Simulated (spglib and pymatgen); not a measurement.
PbS in R3m

Space group R3m, hexagonal axes (No. 160); a = b = 4.225 Å, c = 10.356 Å, α = β = 90.00°, γ = 120.00°

```json
[
 {"atom": "Pb", "site": "3a", "symmetry": "3m", "x": "0.0000", "y": "0.0000", "z": "0.9806"},
 {"atom": "S", "site": "3a", "symmetry": "3m", "x": "0.0000", "y": "0.0000", "z": "0.4750"}
]
```

Task: Describe the stacking of atomic layers parallel to (012) and the surface mesh of an ideal cut.

Result: Surface mesh 4.225 Å × 4.227 Å, angle 90.0°, area 17.86 Å². The stacking repeats (up to a lateral shift) every 2.988 Å. Layers (atoms within 0.1 Å grouped), per mesh:

```json
[
 {"layer": "1", "height (Å)": "0.02", "atoms": "S Pb", "gap to next (Å)": "2.99"}
]
```

The structure is the DFT-relaxed one (GGA, GGA+U or r2SCAN) of Materials Project entry mp-1057015. Worked out with spglib and pymatgen to 0.01 Å.
